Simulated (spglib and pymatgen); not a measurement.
Simulated powder pattern, Co Kα, λ = 1.79026 Å (kinematic, ideal powder, no thermal factors, no anomalous dispersion; the 14 strongest lines at most, above 1 %, up to 2θ = 90°):

```csv
2θ (°),I/Imax (%)
22.21,7.6
31.68,15
34.23,10.0
38.98,12
39.03,8.2
45.32,13
45.37,100
47.28,9.7
52.83,8.4
56.35,12
59.81,15
61.29,17
66.07,11
79.46,9.2
```

Task: Pick the candidate that matches the pattern.
(A) Ho2Ni12P7, P-6 (No. 174), a = b = 8.9597 Å, c = 3.6612 Å, α = β = 90.00°, γ = 120.00°
(B) Lu2Mn12P7, P-6 (No. 174), a = b = 9.4858 Å, c = 3.5878 Å, α = β = 90.00°, γ = 120.00°
(C) Ho2Co12P7, P-6 (No. 174), a = b = 8.9159 Å, c = 3.5766 Å, α = β = 90.00°, γ = 120.00°
(D) Ho2Mn12P7, P-6 (No. 174), a = b = 9.2930 Å, c = 3.5910 Å, α = β = 90.00°, γ = 120.00°

Result: D, Ho2Mn12P7, P-6 (No. 174), a = b = 9.2930 Å, c = 3.5910 Å, α = β = 90.00°, γ = 120.00°

Other candidates: Ho2Ni12P7, DFT-relaxed, Materials Project mp-28412; Ho2Co12P7, DFT-relaxed, Materials Project mp-3706; Lu2Mn12P7, DFT-relaxed, Materials Project mp-865350.

Structure: Materials Project mp-1192228, relaxed with DFT. By spglib and pymatgen, symprec 0.01 Å.
